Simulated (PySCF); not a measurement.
Gas-phase reaction: CrO2Cl2 + 2 ClF = CrO2F2 + 2 Cl2

Computed with PySCF (xtb for GFN2) and rigid-rotor harmonic-oscillator thermochemistry at 1 bar. † marks an energy on the PBE0/def2-TZVP geometry and frequencies; other levels use their own. 6-31G* has spherical d functions here. All species are closed-shell singlets. B3LYP is the form with VWN-RPA correlation. The harmonic model lacks anharmonicity and excited electronic states, which grow with temperature; levels with a mode under 35 cm⁻¹ are left out.

```tsv
level	ΔE electronic, kJ	ΔH°(298 K), kJ	ΔS°(298 K), J/K	ΔG°(800 K), kJ
B3LYP/6-31G*	-247	-245	-14	-233
BLYP/def2-TZVP†	-225	-224	-14	-213
GFN2-xTB	-211	-210	-13	-199
HF/def2-TZVP†	-235	-234	-14	-222
M06-2X/def2-TZVP†	-217	-216	-14	-205
PBE/def2-TZVP†	-226	-225	-14	-213
r2SCAN/def2-TZVP†	-229	-228	-14	-216
ωB97M-V/def2-TZVP†	-222	-221	-14	-210
```
ΔH° is lowest at B3LYP/6-31G* and highest at GFN2-xTB. No reference value is set beside these.
